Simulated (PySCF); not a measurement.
Gas-phase reaction: 2 AuH + 2 FO → 2 AuF + H2O2

Computed with PySCF and rigid-rotor harmonic-oscillator thermochemistry at 1 bar. S°(298 K) at PBE0/def2-TZVP differs from the NASA 1993 table for H2O2 (-8 J/mol/K); whether the harmonic model or the table's entry is off was not settled. † marks an energy on the PBE0/def2-TZVP geometry and frequencies; other levels use their own. CCSD(T) freezes the core. Open shells (unrestricted): FO (multiplicity 2, electronic degeneracy 4); the rest are closed-shell singlets. Spin-orbit splitting is ignored; it lowers the true energy and changes the entropy of FO. B3LYP is the form with VWN-RPA correlation. Au: scalar-relativistic def2 core potential, no spin-orbit coupling. No R ln 2 is added for the mirror-image form of H2O2. CCSD(T) isn't extrapolated to the basis-set limit; its ΔH°(298 K) is -536.4 kJ in def2-SVP and -583.9 kJ in def2-TZVPP. The harmonic model lacks anharmonicity and excited electronic states, which grow with temperature; levels with a mode under 35 cm⁻¹ are left out. Internal rotation in H2O2 is treated as a harmonic vibration of one conformer, which makes the entropy rough. Warning, large T1 diagnostic: AuF, AuH (CCSD(T)/def2-TZVPP†).

ΔH° and ΔS° at 298 K: B3LYP/def2-TZVP† -563 kJ, -145 J/K; CCSD(T)/def2-TZVPP† -584 kJ, -145 J/K; M06-2X/def2-TZVP† -631 kJ, -145 J/K; PBE/def2-SVP -527 kJ, -144 J/K; PBE/def2-TZVP† -544 kJ, -145 J/K; ωB97M-V/def2-TZVP† -618 kJ, -145 J/K.

With the heat capacities included, give log10 K (1 bar) at 500, 1000, 1400, 1800, 2000 K from B3LYP/def2-TZVP†, CCSD(T)/def2-TZVPP†, M06-2X/def2-TZVP†, PBE/def2-SVP, PBE/def2-TZVP†, ωB97M-V/def2-TZVP†.


```json
[
 {"T (K)": "500", "B3LYP/def2-TZVP†": "51.2", "CCSD(T)/def2-TZVPP†": "53.4", "M06-2X/def2-TZVP†": "58.3", "PBE/def2-SVP": "47.5", "PBE/def2-TZVP†": "49.3", "ωB97M-V/def2-TZVP†": "56.9"},
 {"T (K)": "1000", "B3LYP/def2-TZVP†": "21.7", "CCSD(T)/def2-TZVPP†": "22.8", "M06-2X/def2-TZVP†": "25.3", "PBE/def2-SVP": "19.9", "PBE/def2-TZVP†": "20.8", "ωB97M-V/def2-TZVP†": "24.6"},
 {"T (K)": "1400", "B3LYP/def2-TZVP†": "13.3", "CCSD(T)/def2-TZVPP†": "14.1", "M06-2X/def2-TZVP†": "15.8", "PBE/def2-SVP": "12.0", "PBE/def2-TZVP†": "12.6", "ωB97M-V/def2-TZVP†": "15.3"},
 {"T (K)": "1800", "B3LYP/def2-TZVP†": "8.6", "CCSD(T)/def2-TZVPP†": "9.2", "M06-2X/def2-TZVP†": "10.6", "PBE/def2-SVP": "7.7", "PBE/def2-TZVP†": "8.1", "ωB97M-V/def2-TZVP†": "10.2"},
 {"T (K)": "2000", "B3LYP/def2-TZVP†": "7.0", "CCSD(T)/def2-TZVPP†": "7.5", "M06-2X/def2-TZVP†": "8.8", "PBE/def2-SVP": "6.1", "PBE/def2-TZVP†": "6.5", "ωB97M-V/def2-TZVP†": "8.4"}
]
```
